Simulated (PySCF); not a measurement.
Gas-phase reaction: P4 + 2 H2 ⇌ 4 PH

Method: PySCF energies plus ideal-gas RRHO corrections (1 bar). Table values come from the NASA 1993 polynomials. † marks an energy on the PBE0/def2-TZVP geometry and frequencies; other levels use their own. MP2 freezes the core. 6-31G* has spherical d functions here. Open shells (unrestricted): PH (multiplicity 3); the rest are closed-shell singlets. B3LYP is the form with VWN-RPA correlation. MP2 isn't extrapolated to the basis-set limit; its ΔH°(298 K) is 728.1 kJ in def2-SVP and 912.4 kJ in def2-TZVPP. The harmonic model lacks anharmonicity and excited electronic states, which grow with temperature; levels with a mode under 35 cm⁻¹ are left out. The table's entry may be an old estimate for P4, PH (not checked at source).

ΔH° and ΔS° at 298 K: table 885 kJ, 244 J/K; B3LYP/6-31G* 736 kJ, 244 J/K; BLYP/def2-TZVP† 814 kJ, 246 J/K; HF/6-31G* 232 kJ, 247 J/K; MP2/def2-TZVPP† 912 kJ, 246 J/K.

Q: With the heat capacities included, give log10 K at 500, 1000, 1400, 1600, 1800 K for each.

A: 
```json
[
 {"T (K)": "500", "table": "-79.8", "B3LYP/6-31G*": "-64.2", "BLYP/def2-TZVP†": "-72.3", "HF/6-31G*": "-11.4", "MP2/def2-TZVPP†": "-82.5"},
 {"T (K)": "1000", "table": "-33.9", "B3LYP/6-31G*": "-26.1", "BLYP/def2-TZVP†": "-30.0", "HF/6-31G*": "0.5", "MP2/def2-TZVPP†": "-35.2"},
 {"T (K)": "1400", "table": "-20.8", "B3LYP/6-31G*": "-15.3", "BLYP/def2-TZVP†": "-18.0", "HF/6-31G*": "3.7", "MP2/def2-TZVPP†": "-21.7"},
 {"T (K)": "1600", "table": "-16.7", "B3LYP/6-31G*": "-11.9", "BLYP/def2-TZVP†": "-14.3", "HF/6-31G*": "4.8", "MP2/def2-TZVPP†": "-17.5"},
 {"T (K)": "1800", "table": "-13.6", "B3LYP/6-31G*": "-9.3", "BLYP/def2-TZVP†": "-11.4", "HF/6-31G*": "5.5", "MP2/def2-TZVPP†": "-14.3"}
]
```
Ten kJ in ΔG° is worth 1.04 decades in K at 500 K and 0.29 at 1800 K. Holding ΔH° and ΔS° at their 298 K values would give -12.9 (table), -8.6 (B3LYP/6-31G*), -10.8 (BLYP/def2-TZVP†) at 1800 K.
